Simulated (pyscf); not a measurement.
Single points on ωB97X-D3(BJ)/def2-SVP structures (PySCF, gas phase). Correlated levels are frozen-core, on RHF or UHF. ΔMP2 is the change of the MP2 total energy from the triple- to the quadruple-zeta basis.

SMILES: [AlH2][Br]
```xyz
4

Al     0.5472    -0.3751     0.3348
Br     1.8701     1.0682    -0.7753
H      0.9102    -0.6966     1.8340
H     -0.6773    -0.9915    -0.4420
```
Charge 0, spin multiplicity 1.

Task: How much does it cost (ΔH, 298 K, CCSD(T)/def2-TZVPP + ΔMP2(QZVPP)) to split H₂Al–Br at its Al–Br bond into AlH₂• + Br•?

Result: Al–Br to AlH₂• + Br•: 108.0 kcal/mol. The radicals are drawn with the spin at the cut bond; how far it spreads was not checked. The CCSD(T) − MP2 part came from the unnamed code, without density fitting, on the same reference. The frozen core leaves the outer d or s,p core shells of the metals and heavy elements correlated in the MP2 and CC values, and def2-TZVPP describes them poorly, which can shift differences by a few kcal/mol. Left out: the spin-orbit lowering of Br, which is large for Br, Se, Te and I. Elements up to Kr have no core potential and no relativistic terms here.
